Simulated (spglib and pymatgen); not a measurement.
Simulated powder pattern, Cu Kα1, λ = 1.54056 Å (kinematic, ideal powder, no thermal factors, no anomalous dispersion; the 14 strongest lines at most, above 1 %, up to 2θ = 90°):

| 2θ (°) | I/Imax (%) |
|---|---|
| 23.28 | 94 |
| 24.60 | 79 |
| 26.62 | 49 |
| 28.38 | 49 |
| 29.07 | 35 |
| 29.09 | 57 |
| 29.18 | 100 |
| 29.72 | 25 |
| 30.71 | 20 |
| 34.45 | 19 |
| 35.73 | 26 |
| 38.51 | 40 |
| 44.47 | 19 |
| 49.75 | 32 |

Which structure gives this pattern?
A. KAlH4, I4₁/a, origin choice 1 (No. 88), a = b = 5.3408 Å, c = 12.5030 Å, α = β = γ = 90.00°
B. Sr2AlH7, C2/c (No. 15), a = 13.5551 Å, b = 9.7524 Å, c = 7.9884 Å, α = γ = 90.00°, β = 115.15°
C. Sr3CaAl8, R3m, hexagonal axes (No. 160), a = b = 5.7829 Å, c = 28.4723 Å, α = β = 90.00°, γ = 120.00°
D. Ba2AlH7, C2/c (No. 15), a = 14.2767 Å, b = 10.2960 Å, c = 8.5608 Å, α = γ = 90.00°, β = 114.86°

B, Sr2AlH7, C2/c (No. 15), a = 13.5551 Å, b = 9.7524 Å, c = 7.9884 Å, α = γ = 90.00°, β = 115.15°

Other candidates: Ba2AlH7, DFT-relaxed, Materials Project mp-698114; Sr3CaAl8, DFT-relaxed, Materials Project mp-1218404; KAlH4, DFT-relaxed, Materials Project mp-644486.

Structure: Materials Project mp-697977, relaxed with DFT. Analysis: spglib and pymatgen, 0.01 Å.
